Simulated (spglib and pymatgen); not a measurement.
# ReTc in P-6m2

```cif
data_ReTc
_chemical_formula_sum 'Tc1 Re1'
_space_group_name_H-M_alt 'P-6m2'
_space_group_IT_number 187
_space_group_name_Hall 'P -6 2'
_cell_length_a 2.74930
_cell_length_b 2.74930
_cell_length_c 4.44027
_cell_angle_alpha 90.000
_cell_angle_beta 90.000
_cell_angle_gamma 120.000
loop_
_atom_site_label
_atom_site_type_symbol
_atom_site_symmetry_multiplicity
_atom_site_Wyckoff_symbol
_atom_site_fract_x
_atom_site_fract_y
_atom_site_fract_z
_atom_site_occupancy
Tc1 Tc 1 e 0.66667 0.33333 0.00000 1
Re1 Re 1 b 0.00000 0.00000 0.50000 1
```

Problem. What layers does a cut along (101) meet, and what is the surface unit cell?

Solution. Surface mesh 2.749 Å × 5.223 Å, angle 105.3°, area 13.85 Å². The stacking repeats (up to a lateral shift) every 2.098 Å. Layers (atoms within 0.1 Å grouped), per mesh:

| layer | height (Å) | atoms | gap to next (Å) |
|---|---|---|---|
| 1 | 0.00 | Re | 0.35 |
| 2 | 0.35 | Tc | 1.75 |

The structure is the DFT-relaxed one (GGA, GGA+U or r2SCAN) of Materials Project entry mp-1186915. Worked out with spglib and pymatgen to 0.01 Å.
